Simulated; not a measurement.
# Sc on Ta(100): change of the work function, part 4 of 6

Wanted: Δφ(θ) for Sc/Ta(100), starting from the hollow site.

Plane-wave DFT, PBEsol, built-in PAW.

So far, work function, upper face (eV): step 2 (the clean slab) 3.81; step 3 (46 atoms, coverage 0.111 ML, cell 3x3) 3.49; step 4 (21 atoms, coverage 0.25 ML, cell 2x2) 3.13.

### Step 5. Adsorbate added, k-mesh 5×5×1, coverage 0.5 ML

System of this step: Sc/Ta(100). The cell holds 22 atoms: 20 Ta and 2 Sc. Cell: a = 6.620 Å, b = 6.620 Å, c = 27.019 Å, α = 90.0°, β = 90.0°, γ = 90.0°. Vacuum lies along c.

Another coverage, to see how the dipoles act on each other as their distance changes.

input.yaml reads:

```yaml
crystal:
  lattice:
    - [6.62, 0.0, 0.0]
    - [0.0, 6.62, 0.0]
    - [0.0, 0.0, 27.0194577289]
  atoms:
    - { symbol: Ta, position: [0.0, 0.0, 0.3330932874] }
    - { symbol: Ta, position: [0.25, 0.25, 0.394345442] }
    - { symbol: Ta, position: [0.0, 0.0, 0.4542947669] }
    - { symbol: Ta, position: [0.25, 0.25, 0.5156094148] }
    - { symbol: Ta, position: [0.0, 0.0, 0.5671375173] }
    - { symbol: Ta, position: [0.0, 0.5, 0.3330932874] }
    - { symbol: Ta, position: [0.25, 0.75, 0.394345442] }
    - { symbol: Ta, position: [0.0, 0.5, 0.4542947669] }
    - { symbol: Ta, position: [0.25, 0.75, 0.5156094148] }
    - { symbol: Ta, position: [0.0, 0.5, 0.5671375173] }
    - { symbol: Ta, position: [0.5, 0.0, 0.3330932874] }
    - { symbol: Ta, position: [0.75, 0.25, 0.394345442] }
    - { symbol: Ta, position: [0.5, 0.0, 0.4542947669] }
    - { symbol: Ta, position: [0.75, 0.25, 0.5156094148] }
    - { symbol: Ta, position: [0.5, 0.0, 0.5671375173] }
    - { symbol: Ta, position: [0.5, 0.5, 0.3330932874] }
    - { symbol: Ta, position: [0.75, 0.75, 0.394345442] }
    - { symbol: Ta, position: [0.5, 0.5, 0.4542947669] }
    - { symbol: Ta, position: [0.75, 0.75, 0.5156094148] }
    - { symbol: Ta, position: [0.5, 0.5, 0.5671375173] }
    - { symbol: Sc, position: [0.25, 0.25, 0.6669067126] }
    - { symbol: Sc, position: [0.75, 0.75, 0.6669067126] }
kpoints:
  mp_grid: { grid: [5, 5, 1] }
hamiltonian:
  xc: pbesol
scf:
  occupations: { method: fermi_dirac, width: 0.1 }
  convergence: { dr2_threshold: 1.0e-08 }
efield:
  axis: 3
  dipole_correction: true
  ramp_position: 0.97
  ramp_width: 0.06
relax:
  f_tol: 0.02
  max_steps: 60
  constraints: [{ sites: [0, 1, 5, 6, 10, 11, 15, 16] }]
output:
  bader: true
  dos: { projected: true, e_range: [-8, 4] }
  write_potential: true
  write_density: true
  volumetric_format: npy
```

On the command line:

```bash
> dft run input.yaml --threads 4 --pin off --max-ram 12288MiB --backend cpu --events-out ev --progress --plain --runs-dir out
```

Numbers of over 12 decimals in the logs are rounded to 6 here.

What it wrote:

```text
[...]
Crystal: 22 atoms, lattice volume = 1184.112 Å³
Basis set: ecut = 420 eV, 23051 PW (Γ), exchange–correlation on 90×90×384 points (8 copies of the dense FFT grid, shifted against one another)
Bands: 170, of which v1, the nominal top of the filled ones, is band 141 counted from 1 (140 counted from 0)
Symmetry: 16 space group operations
[...]
2     Ta      0.1278     0.0000
     3     Ta      0.0258     0.0001
     4     Ta     -0.4266     0.0001
     5     Ta     -0.1122     0.0000
     6     Ta      0.0711     0.0000
     7     Ta      0.1279     0.0000
[...]
18     Ta      0.0258     0.0001
    19     Ta     -0.4266     0.0001
    20     Sc      0.7480     0.0002
    21     Sc      0.7480     0.0002
  estimated error of the sums over rays = 8.5e-4 e
[key lines of the parts left out:]
SCF converged after 8 iterations
Free energy (F): -200337.173846 eV
Fermi energy:    4.017461 eV
Dipole field:    D = 0.051156 V/Å  (p = 0.334753 e·Å, saw-weighted, corrected)
Work function:   Φ+ = 2.6514 eV   Φ− = 4.0336 eV
```

Elapsed: 5.1 min, on 4 threads of Arm Neoverse V2, shared host; peak memory 4.5 GiB.

Step by step:

| step | energy less that of the first step (eV) | largest force component (eV/Å) |
| --- | --- | --- |
| 1 | 0.0000 | 1.9885 |
| 2 | -1.1994 | 2.0270 |
| 3 | -2.0533 | 1.6522 |
| 4 | -2.6242 | 0.9488 |
| 5 | -2.8872 | 0.3273 |
| 6 | -2.9208 | 0.0530 |
| 7 | -2.9219 | 0.0141 |

The run keeps the 16 symmetry operations that it works with, so distortions that break them were not tested.

The atoms that moved most (Å):

| atom | dx | dy | dz | length |
| --- | --- | --- | --- | --- |
| Sc21 | 0.000 | 0.000 | -0.882 | 0.882 |
| Sc22 | 0.000 | 0.000 | -0.882 | 0.882 |
| Ta5 | 0.000 | 0.000 | 0.054 | 0.054 |
| Ta10 | 0.000 | 0.000 | 0.054 | 0.054 |
| Ta15 | 0.000 | 0.000 | 0.054 | 0.054 |
| Ta20 | 0.000 | 0.000 | 0.054 | 0.054 |
| Ta19 | 0.000 | 0.000 | 0.049 | 0.049 |
| Ta4 | 0.000 | 0.000 | 0.049 | 0.049 |

The relaxed structure:

```cif
data_structure
_symmetry_space_group_name_H-M 'P 1'
_symmetry_Int_Tables_number 1
_cell_length_a 6.6200
_cell_length_b 6.6200
_cell_length_c 27.0195
_cell_angle_alpha 90.000
_cell_angle_beta 90.000
_cell_angle_gamma 90.000
_cell_volume 1184.11
loop_
_atom_site_label
_atom_site_type_symbol
_atom_site_fract_x
_atom_site_fract_y
_atom_site_fract_z
_atom_site_occupancy
Ta1 Ta 0.00000 0.00000 0.33309 1
Ta2 Ta 0.25000 0.25000 0.39435 1
Ta3 Ta 0.00000 0.00000 0.45377 1
Ta4 Ta 0.25000 0.25000 0.51742 1
Ta5 Ta 0.00000 0.00000 0.56914 1
Ta6 Ta 0.00000 0.50000 0.33309 1
Ta7 Ta 0.25000 0.75000 0.39435 1
Ta8 Ta 0.00000 0.50000 0.45377 1
Ta9 Ta 0.25000 0.75000 0.51405 1
Ta10 Ta 0.00000 0.50000 0.56914 1
Ta11 Ta 0.50000 0.00000 0.33309 1
Ta12 Ta 0.75000 0.25000 0.39435 1
Ta13 Ta 0.50000 0.00000 0.45377 1
Ta14 Ta 0.75000 0.25000 0.51405 1
Ta15 Ta 0.50000 0.00000 0.56914 1
Ta16 Ta 0.50000 0.50000 0.33309 1
Ta17 Ta 0.75000 0.75000 0.39435 1
Ta18 Ta 0.50000 0.50000 0.45377 1
Ta19 Ta 0.75000 0.75000 0.51742 1
Ta20 Ta 0.50000 0.50000 0.56914 1
Sc21 Sc 0.25000 0.25000 0.63426 1
Sc22 Sc 0.75000 0.75000 0.63426 1
```

The density of states has structure finer than the step of the table below, so its rows give means over 0.25 eV, whole bins alone (the curve runs from -8 to 1.95 eV). Peaks (eV: height): -2.530: 116, -1.650: 87.5, -1.590: 88.0, -1.470: 71.4, -1.290: 53.6, -1.200: 50.3, 0.510: 46.3.

Density of states against energy, zero at the Fermi level; means over each step:

energy (eV), density of states (states/eV a cell) and a bar:
```
    -7.75          0 
    -7.50          1 
    -7.25          1 #
    -7.00          1 #
    -6.75          2 ##
    -6.50          1 #
    -6.25          1 #
    -6.00          3 ##
    -5.75          4 ###
    -5.50          2 ##
    -5.25          4 ###
    -5.00          2 ##
    -4.75          7 #####
    -4.50          4 ###
    -4.25         10 #######
    -4.00         13 #########
    -3.75         15 ###########
    -3.50         17 ############
    -3.25         19 ##############
    -3.00         22 ################
    -2.75         22 ################
    -2.50         26 ###################
    -2.25         11 ########
    -2.00          9 #######
    -1.75         31 ######################
    -1.50         42 ##############################
    -1.25         41 #############################
    -1.00         26 ##################
    -0.75         28 ####################
    -0.50         27 ###################
    -0.25         28 ####################
     0.00         25 ##################
     0.25         30 ######################
     0.50         36 ##########################
     0.75         30 #####################
     1.00         20 ##############
     1.25         14 ##########
     1.50         12 #########
     1.75         20 ##############
```

The relaxation took 7 steps and lowered the energy by 2.9 eV; the largest force on the free atoms ends at 0.014 eV/Å.

The covered face has 2.65 eV, -1.16 eV against the clean one; the bare back face has moved by -0.01 eV, a measure of how thin the slab is.

### Step 6. The covered slab, k-mesh 9×9×1, coverage 1 ML

System of this step: Sc/Ta(100). The cell holds 6 atoms: 5 Ta and 1 Sc. Its edges and angles: a = 3.310 Å, b = 3.310 Å, c = 27.019 Å, α = 90.0°, β = 90.0°, γ = 90.0°. Vacuum lies along c.

Another coverage, to see how the dipoles act on each other as their distance changes.

input.yaml, the sections that differ from step 5:

```yaml
crystal:
  lattice:
    - [3.31, 0.0, 0.0]
    - [0.0, 3.31, 0.0]
    - [0.0, 0.0, 27.0194577289]
  atoms:
    - { symbol: Ta, position: [0.0, 0.0, 0.3330932874] }
    - { symbol: Ta, position: [0.5, 0.5, 0.394345442] }
    - { symbol: Ta, position: [0.0, 0.0, 0.4542947669] }
    - { symbol: Ta, position: [0.5, 0.5, 0.5156094148] }
    - { symbol: Ta, position: [0.0, 0.0, 0.5671375173] }
    - { symbol: Sc, position: [0.5, 0.5, 0.6669067126] }
kpoints:
  mp_grid: { grid: [9, 9, 1] }
relax:
  f_tol: 0.02
  max_steps: 60
  constraints: [{ sites: [0, 1] }]
output:
  bader: true
  write_potential: true
  write_density: true
  volumetric_format: npy
# hamiltonian, scf, efield: as in step 5
```

What it wrote:

```text
[...]
Crystal: 6 atoms, lattice volume = 296.028 Å³
Basis set: ecut = 420 eV, 5867 PW (Γ), exchange–correlation on 48×48×384 points (8 copies of the dense FFT grid, shifted against one another)
Bands: 46, of which v1, the nominal top of the filled ones, is band 38 counted from 1 (37 counted from 0)
Symmetry: 8 space group operations
[...]
- { symbol: Ta, position: [0, 0.0, 0.571528] }
    - { symbol: Sc, position: [0.500000, 0.500000, 0.637030] }
--- Bader charges: 6 sites ---
  site symbol  charge [e]  shift [e]
     0     Ta     -0.1136     0.0000
     1     Ta      0.0495     0.0000
     2     Ta      0.0938     0.0000
     3     Ta     -0.0219     0.0000
     4     Ta     -0.8591     0.0001
     5     Sc      0.8514     0.0001
  estimated error of the sums over rays = 9.5e-4 e
[key lines of the parts left out:]
SCF converged after 9 iterations
Free energy (F): -51140.899750 eV
Fermi energy:    4.421096 eV
Dipole field:    D = 0.039774 V/Å  (p = 0.065068 e·Å, saw-weighted, corrected)
Work function:   Φ+ = 2.9534 eV   Φ− = 4.0281 eV
```

The job ended after 39 s (4 threads; peak memory 0.87 GiB; 2.6 min of CPU time).

The steps of the relaxation:

| step | energy less that of the first step (eV) | largest force component (eV/Å) |
| --- | --- | --- |
| 1 | 0.0000 | 1.8859 |
| 2 | -0.5727 | 1.6470 |
| 3 | -0.9505 | 1.1530 |
| 4 | -1.1051 | 0.7364 |
| 5 | -1.1696 | 0.2380 |
| 6 | -1.1731 | 0.0158 |

The run keeps the 8 symmetry operations that it works with, so distortions that break them were not tested.

The atoms that moved most (Å):

| atom | dx | dy | dz | length |
| --- | --- | --- | --- | --- |
| Sc6 | 0.000 | 0.000 | -0.807 | 0.807 |
| Ta5 | 0.000 | 0.000 | 0.119 | 0.119 |
| Ta3 | 0.000 | 0.000 | -0.017 | 0.017 |
| Ta4 | 0.000 | 0.000 | -0.010 | 0.010 |

The relaxed structure:

```xyz
6
Lattice="3.3100 0.0000 0.0000 0.0000 3.3100 0.0000 0.0000 0.0000 27.0195" Properties=species:S:1:pos:R:3
Ta    0.0000    0.0000    9.0000
Ta    1.6550    1.6550   10.6550
Ta    0.0000    0.0000   12.2577
Ta    1.6550    1.6550   13.9216
Ta    0.0000    0.0000   15.4424
Sc    1.6550    1.6550   17.2122
```

Running mean over 1.655 Å of the planar mean; the ramp of the sawtooth is left out. The electron's electrostatic potential energy less the Fermi level by z:

z (Å), electron's electrostatic potential energy less the Fermi level (eV) and a bar from the least value:
```
        4        4.0 ##############################
        5        4.0 ##############################
        6        3.9 ##############################
        7        3.1 ############################
        8       -2.5 #################
        9       -9.7 ##
       10      -10.1 ##
       11      -10.3 #
       12      -10.3 #
       13       -9.9 ##
       14      -10.4 #
       15      -10.9 
       16       -8.5 #####
       17       -7.4 #######
       18       -3.5 ###############
       19        1.8 #########################
       20        2.8 ###########################
       21        2.9 ############################
       22        2.9 ############################
       23        3.0 ############################
```

The relaxation took 6 steps and lowered the energy by 1.2 eV; the largest force on the free atoms ends at 0.016 eV/Å.

The covered face has 2.95 eV, -0.86 eV against the clean one; the bare back face has moved by -0.01 eV, a measure of how thin the slab is.

### Step 7. Work function against coverage

This step: plane-wave DFT, PBEsol, built-in PAW; work function against coverage.

The runs are now put side by side.

This step gave:

| Quantity | Value |
| --- | --- |
| work function of the clean face | 3.812 eV |
| largest change of the work function | -1.161 eV |

Table of work function of the covered face by coverage:

| coverage (adsorbates/nm²) | work function of the covered face (eV) |
| --- | --- |
| 0.00 | 3.81 |
| 1.01 | 3.49 |
| 2.28 | 3.13 |
| 4.56 | 2.65 |
| 9.13 | 2.95 |

The dipole per adsorbate comes from the change of the cell's dipole. Coverage, by row:

| coverage (1/nm²) | coverage (ML) | work function (eV) | change (eV) | dipole per adsorbate, positive end outwards (debye) | mean height of the added atoms over the highest substrate atom (Å) |
| --- | --- | --- | --- | --- | --- |
| 1.014 | 0.1111 | 3.491 | -0.3207 | 0.852 | 1.647 |
| 2.282 | 0.25 | 3.127 | -0.6851 | 0.797 | 1.646 |
| 4.564 | 0.5 | 2.651 | -1.161 | 0.672 | 1.759 |
| 9.127 | 1 | 2.953 | -0.8585 | 0.247 | 1.77 |

### Step 8. The slab at 0.25 ML, atoms frozen

This step: plane-wave DFT, PBEsol, built-in PAW.

System of this step: Sc/Ta(100). The cell holds 21 atoms: 20 Ta and 1 Sc. Cell: a = 6.620 Å, b = 6.620 Å, c = 27.019 Å, α = 90.0°, β = 90.0°, γ = 90.0°. Vacuum lies along c.

To see where the charge goes, the covered slab, the bare substrate and the adsorbate layer are each run at the same frozen positions and on the same grid.

input.yaml reads:

```yaml
crystal:
  lattice:
    - [6.62, 0.0, 0.0]
    - [0.0, 6.62, 0.0]
    - [0.0, 0.0, 27.0194577289]
  atoms:
    - { symbol: Ta, position: [0.0, 0.0, 0.3330932874] }
    - { symbol: Ta, position: [0.25, 0.25, 0.394345442] }
    - { symbol: Ta, position: [0.0009888286, 0.0009888286, 0.4538242815] }
    - { symbol: Ta, position: [0.25, 0.25, 0.5168406993] }
    - { symbol: Ta, position: [-0.0040553521, -0.0040553521, 0.5683206185] }
    - { symbol: Ta, position: [0.0, 0.5, 0.3330932874] }
    - { symbol: Ta, position: [0.25, 0.75, 0.394345442] }
    - { symbol: Ta, position: [0.0009888286, 0.4990111714, 0.4538242815] }
    - { symbol: Ta, position: [0.25, 0.75, 0.5148520788] }
    - { symbol: Ta, position: [-0.0040553521, 0.5040553521, 0.5683206185] }
    - { symbol: Ta, position: [0.5, 0.0, 0.3330932874] }
    - { symbol: Ta, position: [0.75, 0.25, 0.394345442] }
    - { symbol: Ta, position: [0.4990111714, 0.0009888286, 0.4538242815] }
    - { symbol: Ta, position: [0.75, 0.25, 0.5148520788] }
    - { symbol: Ta, position: [0.5040553521, -0.0040553521, 0.5683206185] }
    - { symbol: Ta, position: [0.5, 0.5, 0.3330932874] }
    - { symbol: Ta, position: [0.75, 0.75, 0.394345442] }
    - { symbol: Ta, position: [0.4990111714, 0.4990111714, 0.4538242815] }
    - { symbol: Ta, position: [0.75, 0.75, 0.5151514339] }
    - { symbol: Ta, position: [0.5040553521, 0.5040553521, 0.5683206185] }
    - { symbol: Sc, position: [0.25, 0.25, 0.6292359591] }
kpoints:
  mp_grid: { grid: [5, 5, 1] }
hamiltonian:
  xc: pbesol
scf:
  occupations: { method: fermi_dirac, width: 0.1 }
  convergence: { dr2_threshold: 1.0e-08 }
efield:
  axis: 3
  dipole_correction: true
  ramp_position: 0.97
  ramp_width: 0.06
output:
  write_potential: true
  write_density: true
  volumetric_format: npy
```

What it wrote:

```text
[...]
Crystal: 21 atoms, lattice volume = 1184.112 Å³
Basis set: ecut = 420 eV, 23051 PW (Γ)
Bands: 163, of which v1, the nominal top of the filled ones, is band 136 counted from 1 (135 counted from 0)
Symmetry: 8 space group operations
[...]
k-points: 6 of 25
[...]
SCF iter   1: F=—  HF=-198225.940621 eV  |F-HF|=—  |Δ(HF+E_count)|=         —  Δρ=6.75e-3  dr2=8.89e0  ethr=1.77e-3  p=0.233 e·Å  D=3.56e-2 V/Å  ΔV_dip=-0.96 eV  dr2_dipole=1.41e0  V_vac-E_F(+/−)=3.31/4.27 eV  ⟨swp⟩=12.8  Hψ=5255  notcnv=0
[...]
SCF iter  10: F=-198225.652252 eV  HF=-198225.652252 eV  |F-HF|=8.15e-10  |Δ(HF+E_count)|=  9.02e-10  Δρ=1.76e-7  dr2=8.98e-10  ethr=3.69e-12  p=0.221 e·Å  D=3.38e-2 V/Å  ΔV_dip=-0.91 eV  dr2_dipole=5.99e-11  V_vac-E_F(+/−)=3.13/4.04 eV  ⟨swp⟩=9.8  Hψ=2792  notcnv=0
SCF 1 converged in 10 iterations: F = -198225.652252 eV  dr2 = 8.98e-10
[...]
SCF converged after 10 iterations
Free energy (F): -198225.652252 eV
[...]
Internal energy: -198224.915035 eV  (E = F + TS)
E sigma→0 (E₀):  -198225.283644 eV
Entropy (-TS):   -0.737218 eV (-35.106 meV/atom)
Fermi energy:    3.594549 eV
Dipole field:    D = 0.033763 V/Å  (p = 0.220941 e·Å, saw-weighted, corrected)
Work function:   Φ+ = 3.1267 eV   Φ− = 4.0390 eV
[...]
--- Band table (eV; the first three rows and the last of 6) ---
  k-point 0: bands = [... 132 lower, 3.5332, 3.8545, 3.9505, 4.0293, 4.0673, 4.0673, 4.2634, 4.2634, ... 23 higher]
  k-point 1: bands = [... 132 lower, 3.4699, 3.5752, 3.7308, 3.8447, 3.9170, 4.0541, 4.1219, 4.1581, ... 23 higher]
  k-point 2: bands = [... 132 lower, 3.3628, 3.4416, 3.5739, 3.6130, 3.6392, 3.8015, 3.8450, 3.9863, ... 23 higher]
  k-point 5: bands = [... 132 lower, 2.8558, 2.9344, 2.9908, 3.1911, 3.4922, 3.5635, 3.6656, 3.6706, ... 23 higher]
```

Elapsed: 49 s, on 4 threads; peak memory 4.1 GiB.

Reading the cycles: dr2 is the Hartree energy of the density residual (eV), the measure of convergence; HF is the Harris–Foulkes estimate of the energy, which meets the free energy F at convergence.

This step gave:

```
energy at zero smearing        : -198225.2836 eV
work function, upper face      : 3.127 eV
work function, lower face      : 4.039 eV
dipole along the normal        : 0.2209 e·Å
step between the vacuum levels : -0.9123 eV
```

The work function of the upper face is 3.13 eV.

### Step 9. The substrate of the 0.25 ML cell alone

System of this step: Sc/Ta(100), substrate alone, atoms held. The cell holds 20 atoms: 20 Ta. Cell: a = 6.620 Å, b = 6.620 Å, c = 27.019 Å, α = 90.0°, β = 90.0°, γ = 90.0°. Vacuum lies along c.

The second part, atoms unmoved.

Edit input.yaml of step 8 so:

```diff
@@ -26,3 +26,2 @@
     - { symbol: Ta, position: [0.5040553521, 0.5040553521, 0.5683206185] }
-    - { symbol: Sc, position: [0.25, 0.25, 0.6292359591] }
 kpoints:
```

What it wrote:

```text
[...]
Crystal: 20 atoms, lattice volume = 1184.112 Å³
Basis set: ecut = 420 eV, 23051 PW (Γ)
Bands: 156, of which v1, the nominal top of the filled ones, is band 130 counted from 1 (129 counted from 0)
Symmetry: 8 space group operations
[...]
k-points: 6 of 25
[...]
SCF iter   1: F=—  HF=-196114.718630 eV  |F-HF|=—  |Δ(HF+E_count)|=         —  Δρ=8.33e-3  dr2=1.28e1  ethr=1.77e-3  p=-0.025 e·Å  D=-3.88e-3 V/Å  ΔV_dip=0.10 eV  dr2_dipole=5.08e-1  V_vac-E_F(+/−)=4.29/4.18 eV  ⟨swp⟩=12.8  Hψ=4744  notcnv=0
[...]
SCF iter  10: F=-196114.182538 eV  HF=-196114.182538 eV  |F-HF|=2.30e-9  |Δ(HF+E_count)|=   2.00e-8  Δρ=4.19e-7  dr2=5.80e-9  ethr=3.85e-12  p=0.047 e·Å  D=7.25e-3 V/Å  ΔV_dip=-0.20 eV  dr2_dipole=2.34e-10  V_vac-E_F(+/−)=3.83/4.03 eV  ⟨swp⟩=23.0  Hψ=3423  notcnv=0
SCF 1 converged in 10 iterations: F = -196114.182538 eV  dr2 = 5.80e-9
[...]
SCF converged after 10 iterations
Free energy (F): -196114.182538 eV
[...]
Internal energy: -196113.566724 eV  (E = F + TS)
E sigma→0 (E₀):  -196113.874631 eV
Entropy (-TS):   -0.615814 eV (-30.791 meV/atom)
Fermi energy:    3.112163 eV
Dipole field:    D = 0.007255 V/Å  (p = 0.047475 e·Å, saw-weighted, corrected)
Work function:   Φ+ = 3.8308 eV   Φ− = 4.0268 eV
[...]
--- Band table (eV; the first three rows and the last of 6) ---
  k-point 0: bands = [... 126 lower, 3.0202, 3.0202, 3.1742, 3.5624, 3.5936, 3.5936, 3.6145, 3.6254, ... 22 higher]
  k-point 1: bands = [... 126 lower, 2.9478, 3.0933, 3.1130, 3.1944, 3.2715, 3.4733, 3.5164, 3.6388, ... 22 higher]
  k-point 2: bands = [... 126 lower, 2.8993, 2.9167, 2.9380, 2.9785, 3.1930, 3.3023, 3.3896, 3.5074, ... 22 higher]
  k-point 5: bands = [... 126 lower, 2.3121, 2.3757, 2.4511, 2.4525, 2.5212, 2.8991, 3.4766, 3.4795, ... 22 higher]
```

Wall time 46 s (4 threads); peak memory 3.8 GiB.

Numbers from this step:

| Quantity | Value |
| --- | --- |
| energy at zero smearing | -196113.8746 eV |
| work function, upper face | 3.831 eV |
| work function, lower face | 4.027 eV |
| dipole along the normal | 0.04748 e·Å |
| step between the vacuum levels | -0.1960 eV |

The work function of the upper face is 3.83 eV.

(Part 4 of 6 ends here.)

[Logs are printed without paths, hosts, clocks, repeated set-up lines and the standing remarks that a program may print on its own settings, such as how far it seeks lower states.]

[Hosts, paths, dates, database ids (printed as entryN), source tags and the programs' standing remarks are cut or masked in the printed files.]

[Maps of the electrostatic potential energy from the program leave out the sawtooth potential of an applied field or a dipole correction, so their vacuum need not be flat; planar profiles and work functions include it.]

[The density of states shown here was stored with 400 of the rows of the run's finer table, so its peaks can read low, often by over a quarter, or be missed, and its means over a window can be off by a tenth or more.]
